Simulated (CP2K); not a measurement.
## Worked example: self-consistent single point of Sr3LaC2N4F5 (P1, 15 atoms in the cell) in CP2K

Level of theory: LDA (Pade form), GPW, DZVP-MOLOPT-SR-GTH basis, GTH-PADE potentials (GTH_POTENTIALS) in CP2K.

The input file:

```
&GLOBAL
  PROJECT calc
  RUN_TYPE ENERGY_FORCE
  PRINT_LEVEL LOW
&END GLOBAL
&FORCE_EVAL
  METHOD Quickstep
  STRESS_TENSOR ANALYTICAL
  &DFT
    BASIS_SET_FILE_NAME BASIS_MOLOPT
    BASIS_SET_FILE_NAME BASIS_MOLOPT_UCL
    POTENTIAL_FILE_NAME GTH_POTENTIALS
    &QS
      METHOD GPW
      EPS_DEFAULT 1E-11
    &END QS
    &MGRID
      CUTOFF 550
      REL_CUTOFF 60
      NGRIDS 5
    &END MGRID
    &SCF
      SCF_GUESS ATOMIC
      EPS_SCF 1E-6
      MAX_SCF 100
      ADDED_MOS 17
      &DIAGONALIZATION
        ALGORITHM STANDARD
      &END DIAGONALIZATION
      &MIXING
        METHOD BROYDEN_MIXING
        ALPHA 0.2
        NBUFFER 10
        BETA 1.5
      &END MIXING
      &SMEAR ON
        METHOD GAUSSIAN
        SIGMA [eV] 0.02
      &END SMEAR
    &END SCF
    &KPOINTS
      SCHEME MONKHORST-PACK 3 3 3
    &END KPOINTS
    &XC
      &XC_FUNCTIONAL PADE
      &END XC_FUNCTIONAL
    &END XC
    &PRINT
      &MO
        EIGENVALUES T
        OCCUPATION_NUMBERS T
        NDIGITS 8
        FILENAME mo
        &EACH
          QS_SCF 0
        &END EACH
        ADD_LAST NUMERIC
      &END MO
      &MULLIKEN OFF
      &END MULLIKEN
    &END PRINT
  &END DFT
  &SUBSYS
    &CELL
      A 6.65614400 0.00000000 0.00000000
      B -3.35651500 5.74787400 0.00000000
      C -1.64126200 -2.85903900 5.80500300
      PERIODIC XYZ
    &END CELL
    &COORD
      SCALED
      Sr       0.41888700     0.41739000     0.33522200
      Sr       0.90220100     0.57787400     0.99439700
      Sr       0.58378200     0.91275900     0.99906100
      La       0.08216600     0.06931500     0.67267500
      C        0.51949700     0.01305800     0.51707300
      C        0.00651800     0.50960400     0.50942300
      N        0.33180100     0.99855300     0.34815900
      N        0.98966400     0.34325700     0.35400800
      N        0.66271200     0.00348500     0.63612300
      N       -0.00310000     0.65424200     0.64092100
      F       -0.00333200     0.00100600     0.98564100
      F        0.78499200     0.77093600     0.26976200
      F        0.49489600     0.49916200     0.73126000
      F        0.23157100     0.50199700     1.00719600
      F        0.49775500     0.22737100     0.99908800
    &END COORD
    &KIND Sr
      BASIS_SET DZVP-MOLOPT-SR-GTH
      POTENTIAL GTH-PADE-q10
    &END KIND
    &KIND La
      BASIS_SET DZVP-MOLOPT-SR-GTH
      POTENTIAL GTH-PADE-q11
    &END KIND
    &KIND C
      BASIS_SET DZVP-MOLOPT-SR-GTH
      POTENTIAL GTH-PADE-q4
    &END KIND
    &KIND N
      BASIS_SET DZVP-MOLOPT-SR-GTH
      POTENTIAL GTH-PADE-q5
    &END KIND
    &KIND F
      BASIS_SET DZVP-MOLOPT-SR-GTH
      POTENTIAL GTH-PADE-q7
    &END KIND
  &END SUBSYS
  &PRINT
    &FORCES ON
    &END FORCES
    &STRESS_TENSOR ON
    &END STRESS_TENSOR
  &END PRINT
&END FORCE_EVAL
```

Output (repeated stretches shortened):

```
 GLOBAL| Method name                                                        CP2K
 GLOBAL| Project name                                                       calc
 GLOBAL| Run type                                                   ENERGY_FORCE

 TOTAL NUMBERS AND MAXIMUM NUMBERS

  Total number of            - Atomic kinds:                                   5
                             - Atoms:                                         15
                             - Shell sets:                                    15
                             - Shells:                                        81
                             - Primitive Cartesian functions:                 80
                             - Cartesian basis functions:                    230
                             - Spherical basis functions:                    211

  Maximum angular momentum of- Orbital basis functions:                        3
                             - Local part of the GTH pseudopotential:          2
                             - Non-local part of the GTH pseudopotential:      5

 SCF PARAMETERS         Density guess:                                    ATOMIC
                        max_scf:                                             100
                        max_diis:                                              4
                        eps_scf:                                        1.00E-06
                        eps_diis:                                       1.00E-01
                        eps_eigval:                                     1.00E-05
                        level_shift [a.u.]:                             0.000000
                        added MOs                                        17    0
                        Mixing method:                            BROYDEN_MIXING
                                                charge density mixing in g-space
                        Smear method:                                   GAUSSIAN
                        Smearing width (sigma) [a.u.]:                  7.35E-04
                        Accuracy threshold:                             1.00E-10
                        No outer SCF

 Extrapolation method: initial_guess

 Number of electrons:                                                        104
 Number of occupied orbitals:                                                 52
 Number of molecular orbitals:                                                69

 Number of orbital functions:                                                211
 Number of independent orbital functions:                                    211

 SCF WAVEFUNCTION OPTIMIZATION

  Step     Update method      Time    Convergence         Total energy    Change
     1 NoMix/Diag. 0.20E+00      -     2.12009100      -296.9976290596 -2.97E+02
     2 Broy./Diag. 0.20E+00      -     0.09359917      -286.4200431120  1.06E+01
     3 Broy./Diag. 0.20E+00      -     0.21026863      -292.2104799901 -5.79E+00
     4 Broy./Diag. 0.20E+00      -     0.01730608      -297.4410792739 -5.23E+00
     5 Broy./Diag. 0.20E+00      -     0.02562888      -296.6937147014  7.47E-01
     6 Broy./Diag. 0.20E+00      -     0.01028361      -296.9951072143 -3.01E-01
     7 Broy./Diag. 0.20E+00      -     0.00683187      -296.9934991318  1.61E-03
   [... 14 lines left out ...]
    22 Broy./Diag. 0.20E+00      -     0.00000834      -297.0273680693 -3.96E-05
    23 Broy./Diag. 0.20E+00      -     0.00000405      -297.0273625387  5.53E-06
    24 Broy./Diag. 0.20E+00      -     0.00000163      -297.0273937949 -3.13E-05
    25 Broy./Diag. 0.20E+00      -     0.00000257      -297.0274109409 -1.71E-05
    26 Broy./Diag. 0.20E+00      -     0.00000053      -297.0274177287 -6.79E-06

  *** SCF run converged in    26 steps ***

  Electronic density on regular grids:       -103.9999999988        0.0000000012
  Core density on regular grids:              103.9999999993       -0.0000000007
  Total charge density on r-space grids:        0.0000000005
  Total charge density g-space grids:           0.0000000005

  Overlap energy of the core charge distribution:               0.00003790499636
  Self energy of the core charge distribution:               -679.81025775701994
  Core Hamiltonian energy:                                    177.39369610024113
  Hartree energy:                                             259.06309262564969
  Exchange-correlation energy:                                -53.67398660254336
  Smearing free energy correction:                              0.00000000000000
  Fermi energy:                                                 0.23895558186106

  Total energy:                                              -297.02741772867614
  Total energy (extrapolated to sigma->0):                   -297.02741772867614

 ENERGY| Total FORCE_EVAL ( QS ) energy [hartree]           -297.027392312992845

 FORCES| Atomic forces [hartree/bohr]
 FORCES|   Atom     x               y               z               |f|
 FORCES|      1 -3.40253104E-03 -4.03368971E-03 -1.30703115E-02   1.40954217E-02
 FORCES|      2  1.34809497E-03  6.84751673E-03  8.96570386E-03   1.13617644E-02
 FORCES|      3  4.60027404E-03 -8.65992771E-03  8.71841720E-03   1.31212678E-02
 FORCES|      4  1.03156162E-02  2.02315202E-02  4.98522413E-03   2.32503507E-02
 FORCES|      5 -2.25657512E-01  1.00911404E-01 -2.32214412E-01   3.39157717E-01
 FORCES|      6  7.44440613E-02 -5.83828554E-02 -1.06499048E-01   1.42451828E-01
 FORCES|      7  7.55262134E-02 -3.29680391E-02  9.76978966E-02   1.27812282E-01
 FORCES|      8 -2.69895872E-03  7.45447725E-03  2.50699590E-02   2.62936581E-02
 FORCES|      9  1.42621824E-01 -7.06104663E-02  1.35048534E-01   2.08722134E-01
 FORCES|     10 -6.73547352E-02  4.57316342E-02  8.17022884E-02   1.15339961E-01
 FORCES|     11  1.19322461E-03 -2.38227522E-04 -1.64827349E-03   2.04874177E-03
 FORCES|     12 -8.89889508E-03 -2.35703044E-03  5.59041520E-03   1.07702678E-02
 FORCES|     13 -3.93223723E-03 -4.86083902E-03  2.77294387E-03   6.83955140E-03
 FORCES|     14  4.51959813E-03 -1.90342832E-03 -8.09410029E-03   9.46383992E-03
 FORCES|     15 -2.49207014E-03  3.07520037E-03 -8.05748117E-03   8.97720857E-03
 FORCES| Sum     1.31967434E-04  2.37248850E-04  9.67755958E-04
 FORCES| Total atomic force                                       1.00511393E-03

 STRESS| Analytical stress tensor [bar]
 STRESS|                        x                   y                   z
 STRESS|      x       -2.50306724560E+04  -2.17655787729E+04  -4.94700307520E+03
 STRESS|      y       -2.17655787729E+04  -4.43716785520E+04   4.48064381952E+03
 STRESS|      z       -4.94700307520E+03   4.48064381952E+03  -4.91373424693E+04
 STRESS| 1/3 Trace                                            -3.95132311591E+04
```

The run converged in 26 iterations.

The starting cell comes from a database of computed structures (which also holds hypothetical and non-ambient phases and stackings), without a prior relaxation at this level. Its atoms were displaced at random from the sites of space group no. 8. Values carry the incompleteness of an atom-centred basis. With a pressure of about -4 GPa the cell is away from its equilibrium volume at this level. Forces in this geometry exceed 1 eV/Å.

Cost on one core of a shared machine: roughly 5 min.
